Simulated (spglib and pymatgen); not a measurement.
## Tm₂Ga₁₀Os₃ in P4/mbm

Space group P4/mbm (No. 127); a = 8.810 Å, b = 8.810 Å, c = 6.322 Å, α = 90.00°, β = 90.00°, γ = 90.00°

| atom | site | symmetry | x | y | z |
|---|---|---|---|---|---|
| Tm | 4g | m.2m | 0.1830 | 0.3170 | 0.0000 |
| Ga | 4f | 2.mm | 0.0000 | 0.5000 | 0.2821 |
| Ga | 16l | 1 | 0.2072 | 0.0611 | 0.2925 |
| Os | 4h | m.2m | 0.1785 | 0.3215 | 0.5000 |
| Os | 2a | 4/m.. | 0.0000 | 0.0000 | 0.0000 |

In the conventional cell, repeated periodically, the Os atom at (0.0000, 0.0000, 0.0000) of the first cell is replaced by Sc; no atom relaxes.

### Question
Which space group has the crystal after this change?

### Answer
Tetragonal, point group 4/m (order 8, from 16), Pearson symbol tP30. (No energy is implied.) Sites in one of the equivalent settings:

Space group P4/m (No. 83); a = b = 8.8104 Å, c = 6.3220 Å, α = β = γ = 90.00°

```
atom  site  symmetry       x       y       z
----  ----  --------  ------  ------  ------
Tm      4j       m..  0.1830  0.3170  0.0000
Ga      4i       2..  0.0000  0.5000  0.2821
Ga      8l         1  0.4389  0.2928  0.2925
Ga      8l         1  0.2072  0.0611  0.2925
Os      4k       m..  0.1785  0.3215  0.5000
Sc      1a     4/m..  0.0000  0.0000  0.0000
Os      1c     4/m..  0.5000  0.5000  0.0000
```

The structure is the DFT-relaxed one (GGA, GGA+U or r2SCAN) of Materials Project entry mp-647243. (spglib and pymatgen; tolerance 0.01 Å.)
